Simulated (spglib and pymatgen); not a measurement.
A powder of PdAu is trigonal.

Simulated powder pattern, Mo Kα, λ = 0.71073 Å (kinematic, ideal powder, no thermal factors, no anomalous dispersion; the 18 strongest lines at most, above 1 %, up to 2θ = 45°):

```csv
2θ (°),I/Imax (%)
8.84,13
16.81,9.3
17.57,100
17.73,33
20.36,67
22.24,4.8
26.62,3.0
28.86,24
29.05,24
30.24,4.3
33.58,1.6
33.99,15
34.07,29
34.24,14
35.58,13
35.90,4.1
39.74,1.9
41.41,7.7
```

### Question
Index the lines and give the lattice centring and cell parameters.

### Answer
Centring R, a = b = 2.8524 Å, c = 13.8356 Å, α = β = 90.00°, γ = 120.00°. Lines: 8.84° (0003), 16.81° (1 0 -1 1), 17.57° (0 1 -1 2), 17.73° (0006), 20.36° (1 0 -1 4), 22.24° (0 1 -1 5), 26.62° (1 0 -1 7), 28.86° (1 1 -2 0), 29.05° (0 1 -1 8), 30.24° (1 1 -2 3), 33.58° (0 2 -2 1), 33.99° (2 0 -2 2), 34.07° (1 1 -2 6), 34.24° (1 0 -1 10), 35.58° (0 2 -2 4), 35.90° (0 0 0 12), 39.74° (1 1 -2 9), 41.41° (2 0 -2 8). The structure behind the pattern has space group R-3m, hexagonal axes (No. 166); the lines alone need not fix it.

Coordinates from mp-1219920 of the Materials Project (computed, not measured). (spglib and pymatgen; tolerance 0.01 Å.)
